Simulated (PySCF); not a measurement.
Gas-phase reaction: 3 C₄H₈ (cyclic) + 4 C₂H₂ (acetylene) ⇌ 4 C₅H₈ (cyclic)

Computed with PySCF and rigid-rotor harmonic-oscillator thermochemistry at 1 bar. 'Table' is the NASA 1993 thermochemical table (part measured, part estimated). † marks an energy on the PBE0/def2-TZVP geometry and frequencies; other levels use their own. MP2 and CCSD(T) freeze the core. 6-31G* has spherical d functions here. All species are closed-shell singlets. MP2 isn't extrapolated to the basis-set limit; its ΔH°(298 K) is -889.4 kJ in def2-SVP and -858.0 kJ in def2-TZVPP. CCSD(T) isn't extrapolated to the basis-set limit. The harmonic model lacks anharmonicity and excited electronic states, which grow with temperature; levels with a mode under 35 cm⁻¹ are left out. The table's entry may be an old estimate for C₄H₈ (cyclic), C₅H₈ (cyclic) (not checked at source).

log10 K (1 bar standard state):

| T (K) | table | CCSD(T)/def2-SVP† | HF/6-31G* | HF/def2-TZVP† | M06-2X/def2-TZVP† | MP2/def2-SVP† |
|---|---|---|---|---|---|---|
| 500 | 67.2 | 70.2 | 67.1 | 60.7 | 66.3 | 70.1 |
| 1000 | 21.6 | 23.0 | 21.6 | 18.3 | 21.1 | 23.0 |
| 1200 | 14.0 | 15.2 | 14.1 | 11.2 | 13.6 | 15.2 |
| 1800 | 1.5 | 2.3 | 1.6 | -0.4 | 1.2 | 2.3 |
| 2500 | -5.4 | -4.8 | -5.3 | -6.7 | -5.6 | -4.8 |
Ten kJ in ΔG° is worth 1.04 decades in K at 500 K and 0.21 at 2500 K.
